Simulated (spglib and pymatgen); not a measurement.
```cif
data_H8Cs2O10Sb2
_chemical_formula_sum 'Cs2 Sb2 H8 O10'
_space_group_name_H-M_alt 'P-1'
_space_group_IT_number 2
_space_group_name_Hall '-P 1'
_cell_length_a 6.75094
_cell_length_b 6.78027
_cell_length_c 7.59698
_cell_angle_alpha 90.301
_cell_angle_beta 109.973
_cell_angle_gamma 113.634
loop_
_space_group_symop_operation_xyz
  'x, y, z'
  '-x, -y, -z'
loop_
_atom_site_label
_atom_site_type_symbol
_atom_site_symmetry_multiplicity
_atom_site_Wyckoff_symbol
_atom_site_fract_x
_atom_site_fract_y
_atom_site_fract_z
_atom_site_occupancy
Cs1 Cs 2 i 0.17190 0.00860 0.28580 1
Sb1 Sb 2 i 0.46280 0.63310 0.14100 1
H1 H 2 i 0.71370 0.45760 0.31560 1
H2 H 2 i 0.90460 0.37390 0.11970 1
H3 H 2 i 0.28030 0.51970 0.38550 1
H4 H 2 i 0.65850 0.04560 0.19010 1
O1 O 2 i 0.68590 0.67210 0.00740 1
O2 O 2 i 0.34050 0.45230 0.62890 1
O3 O 2 i 0.73860 0.26580 0.06800 1
O4 O 2 i 0.22050 0.55890 0.25810 1
O5 O 2 i 0.35750 0.06050 0.71960 1
```

Question: Do the factor-group analysis of the Γ-point phonons.

Answer: Point group -1, 22 atoms in the primitive cell, 66 modes. Γ = 33Ag + 33Au. Acoustic: 3Au. IR active: 30Au. Raman active: 33Ag. Silent: none. (Labels as in phonopy's character tables, standard setting.)

The structure is the DFT-relaxed one (GGA, GGA+U or r2SCAN) of Materials Project entry mp-1192790. (spglib and pymatgen; tolerance 0.01 Å.)
